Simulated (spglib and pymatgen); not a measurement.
BaIn₉Ir₂ in P6/mmm

Space group P6/mmm (No. 191); a = b = 8.932 Å, c = 4.329 Å, α = β = 90.00°, γ = 120.00°

| atom | site | symmetry | x | y | z |
|---|---|---|---|---|---|
| Ba | 1a | 6/mmm | 0.0000 | 0.0000 | 0.0000 |
| In | 6m | mm2 | 0.2073 | 0.4146 | 0.5000 |
| In | 3f | mmm | 0.0000 | 0.5000 | 0.0000 |
| Ir | 2c | -6m2 | 0.3333 | 0.6667 | 0.0000 |

Decompose the zone-centre vibrations into irreducible representations and say which are IR or Raman active.

Point group 6/mmm, 12 atoms in the primitive cell, 36 modes. Γ = A1g + A2g + 2B1g + E1g + 3E2g + 4A2u + 2B1u + 2B2u + 6E1u + 2E2u. Acoustic: A2u + E1u. IR active: 3A2u + 5E1u. Raman active: A1g + E1g + 3E2g. Silent: A2g + 2B1g + 2B1u + 2B2u + 2E2u. (Labels as in phonopy's character tables, standard setting.)

The structure is the DFT-relaxed one (GGA, GGA+U or r2SCAN) of Materials Project entry mp-1095357. Worked out with spglib and pymatgen to 0.01 Å.
